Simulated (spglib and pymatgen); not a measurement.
Space group I4/mmm (No. 139); a = 3.9503 Å, b = 3.9503 Å, c = 17.4879 Å, α = 90.00°, β = 90.00°, γ = 90.00°

```json
[
 {"atom": "Zr", "site": "4e", "symmetry": "4mm", "x": "0.0000", "y": "0.0000", "z": "0.1185"},
 {"atom": "Ga", "site": "4c", "symmetry": "mmm.", "x": "0.0000", "y": "0.5000", "z": "0.0000"},
 {"atom": "Ga", "site": "4d", "symmetry": "-4m2", "x": "0.0000", "y": "0.5000", "z": "0.2500"},
 {"atom": "Ga", "site": "4e", "symmetry": "4mm", "x": "0.0000", "y": "0.0000", "z": "0.3761"}
]
```

Decompose the zone-centre vibrations into irreducible representations and say which are IR or Raman active.

Point group 4/mmm, 8 atoms in the primitive cell, 24 modes. Γ = 2A1g + B1g + 3Eg + 4A2u + B2u + 5Eu. Acoustic: A2u + Eu. IR active: 3A2u + 4Eu. Raman active: 2A1g + B1g + 3Eg. Silent: B2u. (Labels as in phonopy's character tables, standard setting.)

The structure is the DFT-relaxed one (GGA, GGA+U or r2SCAN) of Materials Project entry mp-1080001. Worked out with spglib and pymatgen to 0.01 Å.
